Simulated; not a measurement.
Excitons in LiNbO3 (R3c).

```
Li Nb O
1.0
     2.57580    1.48714    4.62300
    -2.57580    1.48714    4.62300
     0.00000   -2.97428    4.62300
Li Nb O
2 2 6
Direct
  0.28150 0.28150 0.28150
  0.78150 0.78150 0.78150
  0.00006 0.00006 0.00006
  0.50006 0.50006 0.50006
  0.11231 0.35836 0.71959
  0.71959 0.11231 0.35836
  0.35836 0.71959 0.11231
  0.21959 0.85836 0.61231
  0.85836 0.61231 0.21959
  0.61231 0.21959 0.85836
```

The cell and positions come from the Crystallography Open Database and are kept as given unless a step says otherwise.

A Bethe-Salpeter run (PBE orbitals; 6×6×6 mesh, bands v12 to c6, scissors 1.624 eV, screening to 150 eV, broadening 0.15 eV) has a direct gap of 5.25 eV among its transition levels and RPA ε∞ of 4.92 and 5.14.

Question: How strongly is the lowest exciton bound, is it bright, and where is the triplet?

The lowest singlet lies at 4.566 eV, 0.679 eV below the direct gap of 5.245 eV; it is weak (under 2 % of the strongest listed), and the first strong state is at 4.722 eV. The lowest triplet lies 219 meV below the lowest singlet, which need not be its partner. Averaged over the axes and within the window, the tallest peak of ε₂ lies at 6.7 eV without the electron-hole interaction and at 5.2 eV with it (not always the same feature), and its height goes from 9.4 to 9.9; the share of the area under ε₂ that lies below the direct gap goes from 3 % (broadening alone) to 30 %. One cell of this mesh carries a screened Coulomb term of about 0.28 eV (Madelung constant of a cube times e² over ε∞ and the supercell's size, a rough estimate for this lattice), and the binding is 2.4 times that, so the term does not set it; only a second mesh can show it settled.

Limits: static screening, a rigid shift from a G0W0 run not at the basis limit; no spin-orbit coupling.

The run (G0W0 and BSE, PBE, LiNbO3, 10 atoms, k-mesh 6×6×6, cutoff 420 eV, 172 empty bands, screening cutoff 150 eV, plasmon pole) took 82 s on 1 × NVIDIA H100 80GB HBM3 (shared by up to 3 runs) with 4 threads of AMD EPYC 7R13 (Zen 3), shared host.

[Paths, hosts, dates, memory and timing lines, banners, echoed tables and standing remarks are left out of the program output.]

[Logs are printed without paths, hosts, clocks, repeated set-up lines and the standing remarks that a program may print on its own settings, such as how far it seeks lower states.]

[Runs of the session that timed out or met a known fault of the program may be left out.]

[Cells called generated may have been cut or substituted from an entry of the Crystallography Open Database or the Materials Project.]

[Hosts, paths, dates, database ids (printed as entryN), source tags and the programs' standing remarks are cut or masked in the printed files.]
